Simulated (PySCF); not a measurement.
Gas-phase reaction: Si₂H₆ + 2 SiHCl = 2 SiH₄ + 2 SiCl

Computed with PySCF and rigid-rotor harmonic-oscillator thermochemistry at 1 bar. † marks an energy on the PBE0/def2-TZVP geometry and frequencies. Open shells (unrestricted): SiCl (multiplicity 2, electronic degeneracy 4); the rest are closed-shell singlets. Spin-orbit splitting is ignored; it lowers the true energy and changes the entropy of SiCl. SiHCl: computed as isolated molecules; such fragments, hydroxides, amides, oligomers or adducts are transient or little studied in the gas. The harmonic model lacks anharmonicity and excited electronic states, which grow with temperature; levels with a mode under 35 cm⁻¹ are left out. Internal rotation in Si₂H₆ is treated as a harmonic vibration of one conformer, which makes the entropy rough.

ΔH° and ΔS° at 298 K: BLYP/def2-TZVP† 139 kJ, 110 J/K; HF/def2-TZVP† 71 kJ, 110 J/K; PBE/def2-TZVP† 161 kJ, 110 J/K; PBE0/def2-QZVP† 157 kJ, 110 J/K.

Task: With the heat capacities included, give log10 K (1 bar) at 500, 800, 1000, 1800, 2500 K from BLYP/def2-TZVP†, HF/def2-TZVP†, PBE/def2-TZVP†, PBE0/def2-QZVP†.

Result: 
```
T (K)  BLYP/def2-TZVP†  HF/def2-TZVP†  PBE/def2-TZVP†  PBE0/def2-QZVP†
-----  ---------------  -------------  --------------  ---------------
500               -8.8           -1.8           -11.2            -10.8
800               -3.5            0.9            -5.0             -4.7
1000              -1.8            1.7            -3.0             -2.8
1800               1.2            3.1             0.5              0.6
2500               2.1            3.5             1.7              1.7
```
